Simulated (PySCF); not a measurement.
Constitutional and geometric isomers with formula C2H5B. Isolated molecules, 0 K electronic values unless said otherwise. One relaxed conformer stands for each flexible species; it need not be the lowest. Strings in code marks are SMILES.

Level of theory: B3LYP-D3(BJ)/def2-TZVP (PySCF). All candidates: neutral, multiplicity 1. B3LYP has the VWN-RPA correlation part, as in Gaussian. Excitations are Tamm–Dancoff values on a coarser integration grid. The basis has no diffuse functions, so Rydberg states are missing or too high.

brightest of the four lowest singlets (TDA): 6.53 eV
LUMO: -1.60 eV
S1 excitation (TDA): 2.90 eV

Identify which member has these values.
A) `BC=C`
B) `[H]/B=C/C`
C) `C=BC`

B, `[H]/B=C/C`. The others give `C=BC`: 7.13 eV, -0.90 eV, 3.48 eV; `BC=C`: 6.23 eV, -2.30 eV, 5.28 eV
